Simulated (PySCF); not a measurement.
Gas-phase reaction: Al2O2 + 2 AlCl3 + 2 HCl → 2 AlCl2OH + 2 AlCl2

Computed with PySCF and rigid-rotor harmonic-oscillator thermochemistry at 1 bar. † marks an energy on the PBE0/def2-TZVP geometry and frequencies; other levels use their own. Open shells (unrestricted): AlCl2 (multiplicity 2); the rest are closed-shell singlets. AlCl2OH: computed as isolated molecules; such fragments, hydroxides, amides, oligomers or adducts are transient or little studied in the gas. Strong static correlation: Al2O2.

M06-2X/def2-TZVP† gives ΔH°(298 K) = -235 kJ.

### Question
What do PBE0/def2-TZVP, LDA/def2-TZVP†, HF/def2-TZVP† give?

### Answer
PBE0/def2-TZVP: -211 kJ; LDA/def2-TZVP†: -144 kJ; HF/def2-TZVP†: -395 kJ. For scale, ΔH°(298 K) is -235 kJ at this level, -198 kJ at ωB97M-V/def2-TZVP†, and runs from -397 to -142 kJ over the 19 levels computed.
